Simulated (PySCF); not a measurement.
Gas-phase reaction: 4 ZnCH3 + 2 C4H10 (n-butane) = 4 ZnH2 + 3 C4H8 (isobutene)

Method: PySCF energies plus ideal-gas RRHO corrections (1 bar). † marks an energy on the PBE0/def2-TZVP geometry and frequencies; other levels use their own. Open shells (unrestricted): ZnCH3 (multiplicity 2); the rest are closed-shell singlets. Zn: all electrons, no relativistic terms. ZnCH3, ZnH2: computed as isolated molecules; such fragments, hydroxides, amides, oligomers or adducts are transient or little studied in the gas.

r2SCAN/def2-TZVP† gives ΔH°(298 K) = -14 kJ.

What do M06-2X/def2-TZVP†, BLYP/def2-TZVP†, PBE0/def2-TZVP give?

M06-2X/def2-TZVP†: 55 kJ; BLYP/def2-TZVP†: -44 kJ; PBE0/def2-TZVP: 13 kJ. For scale, ΔH°(298 K) is -14 kJ at this level, -61 kJ at ωB97M-V/def2-TZVP†, and runs from -539 to 162 kJ over the 18 levels computed.
